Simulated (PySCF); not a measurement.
C₂H₃BF₂O. Atoms are numbered in the order given.

```xyz
9

F      2.0003    -0.2677     0.3568
B      0.7274    -0.3164     0.0327
O     -0.0659    -1.4199     0.0555
C     -1.2373    -0.6155    -0.3143
C     -0.4159     0.6821    -0.4737
F     -0.7962     1.7219     0.3476
H     -1.7104    -1.0228    -1.2205
H     -1.9583    -0.5678     0.5152
H     -0.3583     1.0444    -1.5135
```

Geometry optimised at B3LYP-D3(BJ)/def2-SVP. The structure was generated by enumeration; whether it is a known compound was not checked.

These are PBE/def2-TZVP in PySCF values and carry that method's errors.

ESP charges are fitted to the potential on shells at 1.4 to 2.0 van der Waals radii. Atomic charges (e):

```
atom  meta-Löwdin    IAO  ESP fit  Löwdin
----  -----------  -----  -------  ------
F1          -0.25  -0.27      ___    0.37
B2           0.50   0.59     0.62   -0.85
O3          -0.36  -0.40    -0.40    0.38
C4          -0.01  -0.07      ___   -0.19
C5           0.03  -0.02      ___   -0.26
F6          -0.29  -0.30    -0.17    0.14
H7           0.12   0.16      ___    0.13
H8           0.13   0.16      ___    0.14
H9           0.13   0.15     0.12    0.15
```

**Question.** Fill in the missing entries. (An estimate is asked for; the answer gives what the named calculation found.)

**Answer.** 
- F1, ESP fit: -0.25
- C4, ESP fit: 0.09
- C5, ESP fit: -0.18
- H7, ESP fit: 0.07
- H8, ESP fit: 0.10

Computed Mayer and Wiberg (Löwdin basis) orders of the bonds:
| bond | Mayer | Wiberg |
|---|---|---|
| F1–B2 | 1.24 | 2.14 |
| B2–O3 | 1.35 | 1.87 |
| O3–C4 | 0.96 | 1.24 |
| B2–C5 | 0.97 | 1.09 |
| C4–C5 | 0.97 | 1.14 |
| C5–F6 | 1.05 | 1.66 |
| C4–H7 | 0.93 | 0.89 |
| C4–H8 | 0.94 | 0.88 |
| C5–H9 | 0.94 | 0.82 |
